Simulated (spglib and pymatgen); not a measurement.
Simulated powder pattern, Cu Kα, λ = 1.54184 Å (kinematic, ideal powder, no thermal factors, no anomalous dispersion; the 14 strongest lines at most, above 1 %, up to 2θ = 90°):

| 2θ (°) | I/Imax (%) |
|---|---|
| 13.83 | 26 |
| 25.46 | 43 |
| 25.71 | 22 |
| 26.39 | 65 |
| 27.38 | 41 |
| 27.87 | 26 |
| 29.22 | 100 |
| 33.80 | 27 |
| 38.52 | 32 |
| 41.69 | 29 |
| 43.02 | 87 |
| 44.29 | 50 |
| 45.99 | 36 |
| 52.30 | 19 |

### Question
To which candidate does the pattern belong?
A. Zr(CuP)2, P-3m1 (No. 164), a = b = 3.7971 Å, c = 6.1526 Å, α = β = 90.00°, γ = 120.00°
B. ZrCu2Te3, C2/m (No. 12), a = 20.5184 Å, b = 4.0901 Å, c = 7.3592 Å, α = γ = 90.00°, β = 99.06°
C. ZrSiTe, P4/nmm, origin choice 1 (No. 129), a = b = 3.6912 Å, c = 10.1454 Å, α = β = γ = 90.00°
D. ZrTe2Br5, C2/m (No. 12), a = 13.7736 Å, b = 11.3625 Å, c = 9.7687 Å, α = γ = 90.00°, β = 130.27°

### Answer
B, ZrCu2Te3, C2/m (No. 12), a = 20.5184 Å, b = 4.0901 Å, c = 7.3592 Å, α = γ = 90.00°, β = 99.06°

Other candidates: ZrSiTe, DFT-relaxed, Materials Project mp-19917; ZrTe2Br5, DFT-relaxed, Materials Project mp-28671; Zr(CuP)2, DFT-relaxed, Materials Project mp-8219.

Coordinates from mp-30019 of the Materials Project (computed, not measured). (spglib and pymatgen; tolerance 0.01 Å.)
